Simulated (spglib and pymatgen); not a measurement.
**YAlSi: a form to analyse**

```cif
data_Al4Si4Y4
_chemical_formula_sum 'Y4 Al4 Si4'
_space_group_name_H-M_alt 'Cmcm'
_space_group_IT_number 63
_space_group_name_Hall '-C 2c 2'
_cell_length_a 3.98025
_cell_length_b 10.33862
_cell_length_c 5.70503
_cell_angle_alpha 90.000
_cell_angle_beta 90.000
_cell_angle_gamma 90.000
loop_
_space_group_symop_operation_xyz
  'x, y, z'
  '-x, -y, -z'
  '-x, -y, z+1/2'
  'x, y, -z+1/2'
  'x, -y, -z'
  '-x, y, z'
  '-x, y, -z+1/2'
  'x, -y, z+1/2'
  'x+1/2, y+1/2, z'
  '-x+1/2, -y+1/2, -z'
  '-x+1/2, -y+1/2, z+1/2'
  'x+1/2, y+1/2, -z+1/2'
  'x+1/2, -y+1/2, -z'
  '-x+1/2, y+1/2, z'
  '-x+1/2, y+1/2, -z+1/2'
  'x+1/2, -y+1/2, z+1/2'
loop_
_atom_site_label
_atom_site_type_symbol
_atom_site_symmetry_multiplicity
_atom_site_Wyckoff_symbol
_atom_site_fract_x
_atom_site_fract_y
_atom_site_fract_z
_atom_site_occupancy
Y1 Y 4 c 0.00000 0.69480 0.25000 1
Al1 Al 4 a 0.00000 0.00000 0.00000 1
Si1 Si 4 c 0.00000 0.40169 0.25000 1
```

Task: Compute the powder pattern for Cu Kα radiation (λ = 1.54184 Å).

Result: Simulated powder pattern, Cu Kα, λ = 1.54184 Å (kinematic, ideal powder, no thermal factors, no anomalous dispersion; the 30 strongest lines at most, above 1 %, up to 2θ = 90°):

```csv
2θ (°),I/Imax (%),hkl
17.15,18,(020)
23.22,16,(021)
23.96,13,(110)
28.68,100,(111)
31.36,36,(002)
34.42,85,(130)
35.96,45,(022)
37.97,54,(131)
38.23,57,(041)
39.85,58,(112)
45.58,32,(200)
47.25,19,(132)
54.19,17,(113)
55.73,14,(061)
56.37,13,(202)
59.38,20,(222)
59.94,20,(152)
60.25,14,(133)
60.44,14,(043)
60.96,28,(241)
65.44,11,(004)
67.66,8.5,(170)
69.91,15,(171)
74.75,12,(261)
76.08,16,(134)
77.02,8.0,(330)
78.86,13,(243)
80.36,7.3,(312)
83.36,11,(204)
87.05,8.5,(173)
```

Structure: Materials Project mp-31080, relaxed with DFT. By spglib and pymatgen, symprec 0.01 Å.
